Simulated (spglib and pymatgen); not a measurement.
Space group Fm-3m (No. 225); a = b = c = 10.9113 Å, α = β = γ = 90.00°

```csv
atom,site,symmetry,x,y,z
Cs,8c,-43m,0.2500,0.2500,0.2500
Gd,4a,m-3m,0.0000,0.0000,0.0000
Ag,4b,m-3m,0.5000,0.5000,0.5000
Cl,24e,4m.m,0.0000,0.0000,0.2452
```

Q: Describe the stacking of atomic layers parallel to (211) and the surface mesh of an ideal cut.

A: Surface mesh 7.715 Å × 18.899 Å, angle 90.0°, area 145.81 Å². The stacking repeats (up to a lateral shift) every 2.227 Å. Layers (atoms within 0.1 Å grouped), per mesh:

```tsv
layer	height (Å)	atoms	formal charge	gap to next (Å)
1	0.02	Cl4	-4	1.11
2	1.13	Cl2 Cs2 Ag Gd	+4	1.11
```

With formal charges Cs +1, Gd +3, Ag +1, Cl -1: every repeat unit of whole layers carries a dipole, Tasker type III (polar); the ideal cut needs charge compensation.

The structure is the DFT-relaxed one (GGA, GGA+U or r2SCAN) of Materials Project entry mp-1113592. (spglib and pymatgen; tolerance 0.01 Å.)
